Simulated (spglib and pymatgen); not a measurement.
## PbS in R3m

```cif
data_Pb3S3
_chemical_formula_sum 'Pb3 S3'
_space_group_name_H-M_alt 'R3m :H'
_space_group_IT_number 160
_space_group_name_Hall 'R 3 -2"'
_cell_length_a 4.22532
_cell_length_b 4.22532
_cell_length_c 10.35575
_cell_angle_alpha 90.000
_cell_angle_beta 90.000
_cell_angle_gamma 120.000
loop_
_atom_site_label
_atom_site_type_symbol
_atom_site_symmetry_multiplicity
_atom_site_Wyckoff_symbol
_atom_site_fract_x
_atom_site_fract_y
_atom_site_fract_z
_atom_site_occupancy
Pb1 Pb 3 a 0.00000 0.00000 0.98057 1
S1 S 3 a 0.00000 0.00000 0.47504 1
```

Task: How many optical modes are there at Γ, of which symmetry, and which show in IR and Raman spectra?

Result: Point group 3m, 2 atoms in the primitive cell, 6 modes. Γ = 2A1 + 2E. Acoustic: A1 + E. IR active: A1 + E. Raman active: A1 + E. Silent: none. (Labels as in phonopy's character tables, standard setting.)

Task: Which tensor components does the point group allow?

Result: Point group: 3m
Centre of inversion: no
Chiral (Sohncke) group: no
Spontaneous polarisation: allowed, components z
Dielectric tensor: 2 independent; non-zero ε11, ε22, ε33
Piezoelectric tensor: 4 independent; non-zero d15, d16, d21, d22, d24, d31, d32, d33
Elastic tensor: 6 independent; non-zero C11, C12, C13, C14, C22, C23, C24, C33, C44, C55, C56, C66

(Cartesian frame: a along x, b in the xy plane; Voigt indices.)

Coordinates from mp-1057015 of the Materials Project (computed, not measured). Analysis: spglib and pymatgen, 0.01 Å.
